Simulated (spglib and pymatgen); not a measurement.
**ErAsPt in P6₃/mmc**

```cif
data_As4Er4Pt4
_chemical_formula_sum 'Er4 As4 Pt4'
_space_group_name_H-M_alt 'P63/mmc'
_space_group_IT_number 194
_space_group_name_Hall '-P 6c 2c'
_cell_length_a 4.24473
_cell_length_b 4.24473
_cell_length_c 15.14121
_cell_angle_alpha 90.000
_cell_angle_beta 90.000
_cell_angle_gamma 120.000
loop_
_atom_site_label
_atom_site_type_symbol
_atom_site_symmetry_multiplicity
_atom_site_Wyckoff_symbol
_atom_site_fract_x
_atom_site_fract_y
_atom_site_fract_z
_atom_site_occupancy
Er1 Er 2 a 0.00000 0.00000 0.00000 1
Er2 Er 2 b 0.00000 0.00000 0.25000 1
As1 As 4 f 0.66667 0.33333 0.11526 1
Pt1 Pt 4 f 0.33333 0.66667 0.13663 1
```

Problem. How many optical modes are there at Γ, of which symmetry, and which show in IR and Raman spectra?

Solution. Point group 6/mmm, 12 atoms in the primitive cell, 36 modes. Γ = 2A1g + 3B1g + 2E1g + 3E2g + 4A2u + 3B2u + 4E1u + 3E2u. Acoustic: A2u + E1u. IR active: 3A2u + 3E1u. Raman active: 2A1g + 2E1g + 3E2g. Silent: 3B1g + 3B2u + 3E2u. (Labels as in phonopy's character tables, standard setting.)

Structure: Materials Project mp-1102478, relaxed with DFT. Worked out with spglib and pymatgen to 0.01 Å.
